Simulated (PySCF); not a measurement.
Ligand exchange on a metal centre used in film growth or etching (Zr OH-H). Isolated molecules, 0 K electronic values unless said otherwise. One relaxed conformer stands for each flexible species; it need not be the lowest.

Level of theory: B3LYP-D3(BJ)/def2-TZVP // PBE-D3(BJ)/def2-SVP run with PySCF. B3LYP has the VWN-RPA correlation part, as in Gaussian. 

| species | HOMO–LUMO gap (eV) | charge on the central atom (Mulliken) (e) | coordination number | LUMO (eV) |
|---|---|---|---|---|
| 0 of 4 OH replaced by H | 7.89 | 1.82 | ___ | -0.29 |
| 1 of 4 OH replaced by H ([Zr(OH)3(H)]) | 6.97 | ___ | 4 | -0.42 |
| 2 of 4 OH replaced by H | ___ | 1.24 | 4 | -1.67 |
| 3 of 4 OH replaced by H | 5.77 | ___ | 4 | ___ |
| 4 of 4 OH replaced by H | 5.58 | 0.79 | 4 | -2.76 |

Question: Some entries are withheld; supply them.

Answer: 
- 0 of 4 OH replaced by H, coordination number: 4
- 1 of 4 OH replaced by H ([Zr(OH)3(H)]), charge on the central atom (Mulliken) (e): 1.51
- 2 of 4 OH replaced by H, HOMO–LUMO gap (eV): 5.80
- 3 of 4 OH replaced by H, charge on the central atom (Mulliken) (e): 0.99
- 3 of 4 OH replaced by H, LUMO (eV): -2.08
